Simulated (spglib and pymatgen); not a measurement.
An unreduced description of a crystal follows.

```cif
data_Ba12In10N2
_chemical_formula_sum 'Ba12 In10 N2'
_space_group_name_H-M_alt 'P 1'
_space_group_IT_number 1
_cell_length_a 30.05630
_cell_length_b 15.59033
_cell_length_c 30.05630
_cell_angle_alpha 164.567
_cell_angle_beta 164.132
_cell_angle_gamma 27.067
loop_
_space_group_symop_operation_xyz
  'x, y, z'
loop_
_atom_site_label
_atom_site_type_symbol
_atom_site_fract_x
_atom_site_fract_y
_atom_site_fract_z
_atom_site_occupancy
Ba1 Ba 0.27509 0.96072 0.15246 1
Ba2 Ba 0.92295 0.95496 0.15246 1
Ba3 Ba 0.50635 0.19198 0.85437 1
Ba4 Ba 0.35849 0.62752 0.31926 1
Ba5 Ba 0.89360 0.46072 0.27097 1
Ba6 Ba 0.39360 0.12752 0.85437 1
Ba7 Ba 0.42295 0.69198 0.27097 1
Ba8 Ba 0.85849 0.89050 0.20075 1
Ba9 Ba 0.00635 0.62176 0.31926 1
Ba10 Ba 0.77509 0.39050 0.61735 1
Ba11 Ba 0.38784 0.12176 0.20075 1
Ba12 Ba 0.88784 0.45496 0.61735 1
In1 In 0.10415 0.46810 0.16272 1
In2 In 0.83442 0.98494 0.73586 1
In3 In 0.44702 0.59753 0.73586 1
In4 In 0.67729 0.04124 0.52243 1
In5 In 0.60415 0.54124 0.94929 1
In6 In 0.39072 0.96810 0.94929 1
In7 In 0.33442 0.48494 0.73586 1
In8 In 0.89072 0.61438 0.52243 1
In9 In 0.17729 0.11438 0.30900 1
In10 In 0.94702 0.09753 0.73586 1
N1 N 0.64072 0.79124 0.73586 1
N2 N 0.14072 0.29124 0.73586 1
```

**Question.** Reduce this cell to its standard setting and name the space group.

**Answer.** Trigonal, point group -3m, Pearson symbol hR24; the primitive cell holds 24 atoms. Sites, in one of the equivalent choices of origin:

Space group R-3c, hexagonal axes (No. 167); a = b = 8.298 Å, c = 44.508 Å, α = β = 90.00°, γ = 120.00°

```json
[
 {"atom": "Ba", "site": "36f", "symmetry": "1", "x": "0.2179", "y": "0.3172", "z": "0.0350"},
 {"atom": "In", "site": "18e", "symmetry": ".2", "x": "0.2134", "y": "0.2134", "z": "0.2500"},
 {"atom": "In", "site": "12c", "symmetry": "3.", "x": "0.0000", "y": "0.0000", "z": "0.1937"},
 {"atom": "N", "site": "6b", "symmetry": "-3.", "x": "0.0000", "y": "0.0000", "z": "0.0000"}
]
```

Coordinates from mp-672306 of the Materials Project (computed, not measured). By spglib and pymatgen, symprec 0.01 Å.
